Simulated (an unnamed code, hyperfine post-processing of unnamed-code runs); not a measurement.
# Na3LiMnBPO7: paramagnetic NMR shifts, part 2 of 2

Wanted: contact shifts and dipolar anisotropies of 7Li, 31P and 23Na in paramagnetic Na3LiMnBPO7 at 320 K.

DFT, PBEsol+U, plane-wave PAW, default files, collinear spin, scalar-relativistic.

So far. Step 2 (All moments parallel): Spin density in the ac plane at fractional y = 0.250, with atoms of Mn and P and Na and O and B within 0.2 Å of it.

## Step 3: Spin flips

Above the ordering point the moments are not free: their couplings set the Weiss constant, which scales every shift. Reversing one ion measures these couplings, and shows at once how much of each shift that ion sends.

File input.yaml:

```yaml
crystal:
  lattice:
    - [5.2707228501, 0.0, 0.0]
    - [0.0, 6.838661036, 0.0]
    - [-0.5745254587, 0.0, 9.6150879125]
  atoms:
    - { symbol: Mn, position: [0.3012111757, 0.25, 0.321225249], spin: -4.1 }
    - { symbol: Mn, position: [0.6987888243, 0.75, 0.678774751], spin: 4.1 }
    - { symbol: P, position: [0.3181551114, 0.75, 0.4231569844] }
    - { symbol: P, position: [0.6818448886, 0.25, 0.5768430156] }
    - { symbol: Na, position: [0.2510390689, 0.75, 0.063517368] }
    - { symbol: Na, position: [0.7909065861, 0.0126104893, 0.2175567744] }
    - { symbol: Na, position: [0.7909065861, 0.4873895107, 0.2175567744] }
    - { symbol: Na, position: [0.2090934139, 0.5126104893, 0.7824432256] }
    - { symbol: Na, position: [0.2090934139, 0.9873895107, 0.7824432256] }
    - { symbol: Na, position: [0.7489609311, 0.25, 0.936482632] }
    - { symbol: O, position: [0.7239611614, 0.75, 0.0818229258] }
    - { symbol: O, position: [0.0563279966, 0.25, 0.1327297376] }
    - { symbol: O, position: [0.5037548731, 0.25, 0.1437554913] }
    - { symbol: O, position: [0.2188001913, 0.93447213, 0.3416752634] }
    - { symbol: O, position: [0.2188001913, 0.56552787, 0.3416752634] }
    - { symbol: O, position: [0.8158858384, 0.25, 0.4349803293] }
    - { symbol: O, position: [0.610279958, 0.75, 0.4500562196] }
    - { symbol: O, position: [0.389720042, 0.25, 0.5499437804] }
    - { symbol: O, position: [0.1841141616, 0.75, 0.5650196707] }
    - { symbol: O, position: [0.7811998087, 0.43447213, 0.6583247366] }
    - { symbol: O, position: [0.7811998087, 0.06552787, 0.6583247366] }
    - { symbol: O, position: [0.4962451269, 0.75, 0.8562445087] }
    - { symbol: O, position: [0.9436720034, 0.75, 0.8672702624] }
    - { symbol: O, position: [0.2760388386, 0.25, 0.9181770742] }
    - { symbol: B, position: [0.2768219345, 0.25, 0.0595866001] }
    - { symbol: B, position: [0.7231780655, 0.75, 0.9404133999] }
    - { symbol: Li, position: [0.0, 0.5, 0.5] }
    - { symbol: Li, position: [0.0, 0.0, 0.5] }
magnetization:
  spin_polarized: true
kpoints:
  mp_grid: { grid: [4, 4, 3] }
scf:
  lower_state_search: "off"
  occupations: { method: fermi_dirac, width: 0.02 }
hamiltonian:
  xc: pbesol
  hubbard: [{ species: Mn, l: d, u_eff: 3.9 }]
output:
  efg:
    contact_densities: true
    quadrupole_moments_barn: { Mn: 0.33, Na: 0.104, O: -0.02558, B: 0.04059, Li: -0.0401 }
  forces: false
```

Started as:

```
> dft run input.yaml --threads 8 --pin off --max-ram 16384MiB --backend cpu --events-out ev --progress --plain --runs-dir out
```

The program printed:

```text
[a pick of lines, long numbers rounded; other set-up, energy and force rows are left out]
[...]
atom   1  Mn V_zz =    -5.272642   η = 0.5267   by run symmetry: allowed   C_q = -42.0723 MHz
[...]
atom   2  Mn V_zz =    -5.272637   η = 0.5267   by run symmetry: allowed   C_q = -42.0723 MHz
[...]
atom   3  P  V_zz =    -1.278274   η = 0.9268   by run symmetry: allowed
[...]
atom   4  P  V_zz =    -1.278251   η = 0.9269   by run symmetry: allowed
[...]
atom   5  Na V_zz =    +1.817392   η = 0.5275   by run symmetry: allowed   C_q = +4.5702 MHz
[...]
atom   6  Na V_zz =    -1.239089   η = 0.8395   by run symmetry: allowed   C_q = -3.1159 MHz
[...]
atom   7  Na V_zz =    -1.239089   η = 0.8395   by run symmetry: allowed   C_q = -3.1159 MHz
[...]
atom   8  Na V_zz =    -1.239087   η = 0.8395   by run symmetry: allowed   C_q = -3.1159 MHz
[...]
atom  18  O  V_zz =    +8.213773   η = 0.3940   by run symmetry: allowed   C_q = -5.0804 MHz
[...]
atom  19  O  V_zz =    +7.787873   η = 0.0283   by run symmetry: allowed   C_q = -4.8170 MHz
[...]
atom  20  O  V_zz =    +8.725175   η = 0.0587   by run symmetry: allowed   C_q = -5.3967 MHz
[...]
atom  21  O  V_zz =    +8.725175   η = 0.0587   by run symmetry: allowed   C_q = -5.3967 MHz
[...]
atom  22  O  V_zz =    +4.137824   η = 0.5427   by run symmetry: allowed   C_q = -2.5593 MHz
[...]
atom  23  O  V_zz =    +3.902476   η = 0.6238   by run symmetry: allowed   C_q = -2.4138 MHz
[...]
atom  24  O  V_zz =    -4.889281   η = 0.7419   by run symmetry: allowed   C_q = +3.0241 MHz
[...]
atom  25  B  V_zz =    +2.488598   η = 0.2171   by run symmetry: allowed   C_q = +2.4425 MHz
[...]
atom  26  B  V_zz =    +2.488594   η = 0.2171   by run symmetry: allowed   C_q = +2.4425 MHz
[...]
atom  27  Li V_zz =    +0.260868   η = 0.0998   by run symmetry: allowed   C_q = -0.2529 MHz
[...]
atom  28  Li V_zz =    +0.260868   η = 0.0998   by run symmetry: allowed   C_q = -0.2529 MHz
[...]
Occupation matrices written to <dir>
```

Wall time 14 s (8 threads of AMD EPYC 9R45, shared host); peak memory 3 GiB.

The parallel state has -26656.4968 eV at zero smearing. Each flip reverses one ion with all its periodic images. It gives an energy and, by half the change of the contact field, the share of that set of ions in each shift at 320 K (ppm; atoms of one site can get unlike shares):

| atom reversed | energy (eV) | change (meV) | Li | P | Na(1) | Na(2) | B | O(1) | O(2) |
| --- | --- | --- | --- | --- | --- | --- | --- | --- | --- |
| Mn1 | -26656.4974 | -0.6 | -50 | 3520 / 8500 | 94 / 1230 | -265 / 64 | 0.3 / 1700 | 92 / 96 | 15 / 10400 |

In mean-field theory Θ = ΔE (S + 1) / (6 S k_B): Θ = -2 K. Couplings between an ion and its own images are missing, and in this cell images lie no farther than 1.2 times the shortest distance between magnetic ions, so couplings that may matter are lost and this Θ is not relied on. Θ = 0 is used for the shifts.

## Step 4: The ladder of functionals

Spin transfer to the ligands hangs on how far the functional delocalises the open shell, so other levels show how much the fields depend on it.

Contact fields (T) with all moments parallel; times on 8 threads of AMD EPYC 9R45, shared host. Each level takes the cutoff that its files ask for.

| level | moment (μB) | time | Li | P | Na(1) | Na(2) | B | O(1) |
| --- | --- | --- | --- | --- | --- | --- | --- | --- |
| PBEsol +U Mn 3.9 eV | 10.00 | 9.8 s | -0.0203 | 2.45 | 0.271 | -0.0410 | 0.347 | 0.0385 |
| r2SCAN +U Mn 1 eV | 10.00 | 20 s | -0.0499 | 2.72 | 0.295 | -0.0681 | 0.333 | 0.109 |
| PBEsol +U Mn 3 eV | 10.00 | 9.9 s | -0.0213 | 2.59 | 0.291 | -0.0434 | 0.358 | 0.0527 |

## Step 5: From fields to shifts

The shift is δ = B · g μB (S + 1) / (3 k_B (T − Θ)) with g = 2; at 320 K and Θ = 0 K one tesla gives 4898 ppm. The anisotropy is a sum over point dipoles on the Mn ions, scaled alike; on atoms bound to Mn, spin in their own p shell adds an anisotropy that this leaves out.

| site | nucleus | δ_iso (ppm) | reduced anisotropy (ppm) | asymmetry |
| --- | --- | --- | --- | --- |
| Li | 7Li | -100 | 2840 | 0.45 |
| P | 31P | 12000 | -1070 | 0.32 |
| Na(1) | 23Na | 1330 | 597 | 0.84 |
| Na(2) | 23Na | -201 | -939 | 0.99 |
| B | 11B | 1700 | 3040 | 0.03 |
| O(1) | 17O | 189 | 793 | 0.31 |
| O(2) | 17O | 10400 | 4410 | 0.12 |
| O(3) | 17O | 9610 | 5050 | 0.11 |
| O(4) | 17O | 17700 | 4130 | 0.09 |
| O(5) | 17O | 11300 | 2640 | 0.02 |
| O(6) | 17O | 9520 | 3260 | 0.26 |

The reduced anisotropy is δ_zz − δ_iso, with zz the principal value farthest from δ_iso. The Weiss constant adds its own doubt: exchange couplings from semilocal functionals with a U can miss even their sign, and a Θ lower by 100 K would lower every shift by 24 %.

7Li MAS at 4.7 T (77.8 MHz), 62.5 kHz, 320 K; contact and dipolar shift alone, no orbital or quadrupolar part; lines under 1.5 % of the strongest are left out. Lines of the NMR spectrum (strongest = 100):

| position (ppm) | label | intensity |
| --- | --- | --- |
| -3313.9 | Li -4 | 1.5 |
| -2510.3 | Li -3 | 8.0 |
| -1706.7 | Li -2 | 35 |
| -903.1 | Li -1 | 100 |
| -99.5 | Li centre | 59 |
| 704.0 | Li +1 | 39 |
| 1507.6 | Li +2 | 43 |
| 2311.2 | Li +3 | 17 |
| 3114.8 | Li +4 | 5.2 |

31P MAS at 4.7 T (81.1 MHz), 62.5 kHz, 320 K; contact and dipolar shift alone, no orbital or quadrupolar part; lines under 1.5 % of the strongest are left out. NMR lines, with heights relative to the strongest:

| position (ppm) | label | intensity |
| --- | --- | --- |
| 10481.8 | P -2 | 3.8 |
| 11252.7 | P -1 | 12 |
| 12023.5 | P centre | 100 |
| 12794.3 | P +1 | 17 |

## Step 6: What came out

- spin of Mn: 2.50
- Weiss constant, mean field (rough, not used): -2 K
- 7Li contact shift at 320 K, Θ = 0 K: -100 ppm
- 31P contact shift at 320 K, Θ = 0 K: 12000 ppm
- 23Na contact shift at 320 K, Θ = 0 K: 1330, -201 ppm
- 11B contact shift at 320 K, Θ = 0 K: 1700 ppm
- 17O contact shift at 320 K, Θ = 0 K: 189, 10400, 9610, 17700, 11300, 9520 ppm

**Reading.** At 320 K the Mn moments shift 7Li on Li by -100 ppm, 31P on P by 12000 ppm, 23Na on Na(1) by 1330 ppm, 23Na on Na(2) by -201 ppm, 11B on B by 1700 ppm and 17O on O(1) by 189 ppm, scaled with a pure Curie law. No measured Weiss constant is at hand, and the one from single flips is too rough to scale with, so the shifts are given for a pure Curie law; each 30 K of Θ would move them by about 9 %. Over the levels shown that keep the moment, the field at Li runs from -0.0499 T (r2SCAN +U Mn 1 eV) to -0.0203 T (PBEsol +U Mn 3.9 eV). 1 further run of this session (trial settings, or flips that did not finish) is not shown. The shift of Li and Na(2) is negative: the spin density at the nucleus is opposite to the Mn moments, the mark of spin polarisation outweighing delocalisation. All this holds only well above the ordering temperature and the strongest exchange, neither of which is computed. The orbital (chemical) shift and the pseudocontact shift from g anisotropy are not included. For anions bound to the magnetic ion the point-dipole anisotropy lacks the spin in their own p orbitals, and their lines are broad and relax fast. On O(1) total and valence fields differ by over a quarter of the total (by up to 1.4 times the total); that core part hangs on the functional and on the program's treatment of the cores, and where it exceeds the total neither size nor sign of the shift is settled. The dipole sum is for a spherical crystallite; bulk susceptibility, which broadens real lines, and quadrupolar couplings are left out.

[Logs are printed without paths, hosts, clocks, repeated set-up lines and the standing remarks that a program may print on its own settings, such as how far it seeks lower states.]

[Hosts, paths, dates, database ids (printed as entryN), source tags and the programs' standing remarks are cut or masked in the printed files.]
